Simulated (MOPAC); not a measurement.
MOPAC input (AM1):

```
AM1 PRECISE GNORM=0.05 LET XYZ CHARGE=1 GEO-OK AUX(PRECISION=9) THREADS=1
BeF

Be   -0.00000000 1   -0.00000000 1   -0.91584085 1
F     0.00000000 1    0.00000000 1    0.40704038 1
```

From the last part of the output:

```
                                                       MOPAC v23.2.5 Linux

          FINAL HEAT OF FORMATION =        163.51648 KCAL/MOL =     684.15294 KJ/MOL

          COSMO AREA              =         66.24 SQUARE ANGSTROMS
          COSMO VOLUME            =         49.75 CUBIC ANGSTROMS

          GRADIENT NORM           =          0.00513          =       0.00363 PER ATOM
          IONIZATION POTENTIAL    =         21.496844 EV
          HOMO LUMO ENERGIES (EV) =        -21.497 -8.784
          NO. OF FILLED LEVELS    =          4
          MOLECULAR WEIGHT        =         28.0106         POINT GROUP:  C*v

          MOLECULAR DIMENSIONS (Angstroms)

            Atom       Atom       Distance
            F     2   Be     1     1.30263
            F     2   Be     1     0.00000
           Be     1    F     2     0.00000

          SCF CALCULATIONS        =          6

   ATOM   CHEMICAL          X               Y               Z
  NUMBER   SYMBOL      (ANGSTROMS)     (ANGSTROMS)     (ANGSTROMS)

     1      Be          0.00000000  *   0.00000000  *  -0.90571340  *
     2       F          0.00000000  *  -0.00000000  *   0.39691293  *

                             CARTESIAN COORDINATES

   1   Be        0.000000000     0.000000000    -0.905713398
   2    F        0.000000000    -0.000000000     0.396912928

           Empirical Formula: Be F  =     2 atoms

      MOLECULAR POINT GROUP   :   C*v

                  EIGENVALUES
 -55.52876 -21.56161 -21.56161 -21.49684  -8.78390  -5.74220  -5.74220  -1.82707

              NET ATOMIC CHARGES AND DIPOLE CONTRIBUTIONS

  ATOM NO.   TYPE          CHARGE      No. of ELECS.   s-Pop       p-Pop
    1         Be           1.225241        0.7748     0.12893     0.64583
    2          F          -0.225241        7.2252     1.79906     5.42618
 DIPOLE           X         Y         Z       TOTAL
 POINT-CHG.     0.000     0.000    -5.653     5.653
 HYBRID        -0.000     0.000    -1.351     1.351
 SUM           -0.000     0.000    -7.004     7.004

          ATOMIC ORBITAL ELECTRON POPULATIONS

     Atom    s        px        py        pz
    1 Be   0.12893   0.24785   0.24785   0.15013
    2  F   1.79906   1.75215   1.75215   1.92188

 **********************
 *                    *
 * JOB ENDED NORMALLY *
 *                    *
 **********************

 == MOPAC DONE ==
```

The dipole moment of an ion depends on the origin.
